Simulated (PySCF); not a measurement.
SMILES C[Si][SiH3], PBE0/def2-SVP optimised geometry.

```
9

Si     1.44    -0.80     0.00
C      1.60     0.78     1.05
H      0.83     0.94     1.83
H      1.47     1.61     0.32
H      2.60     0.90     1.49
Si    -0.97    -0.80     0.00
H     -1.60    -1.61    -1.09
H     -1.58     0.57     0.00
H     -1.34    -1.45     1.31
```

Density from PBE0/def2-TZVP (PySCF) at that geometry.

Minimum of the electron density along straight lines between bonded atoms, close to the bond critical point (lines longer than 1.1 times the sum of covalent radii, or with two minima, are not listed):

| bond | length / Å | ρ at the minimum / e bohr⁻³ | ∇²ρ there / e bohr⁻⁵ | position (fraction from the first atom) |
|---|---|---|---|---|
| Si1–C2 | 1.909 | 0.114 | 0.16 | 0.39 |
| C2–H3 | 1.102 | 0.265 | -0.87 | 0.64 |
| C2–H4 | 1.111 | 0.256 | -0.81 | 0.64 |
| C2–H5 | 1.101 | 0.268 | -0.88 | 0.64 |
| Si1–Si6 | 2.404 | 0.087 | -0.13 | 0.47 |
| Si6–H7 | 1.497 | 0.117 | 0.15 | 0.49 |
| Si6–H8 | 1.502 | 0.115 | 0.15 | 0.49 |
| Si6–H9 | 1.506 | 0.113 | 0.16 | 0.49 |
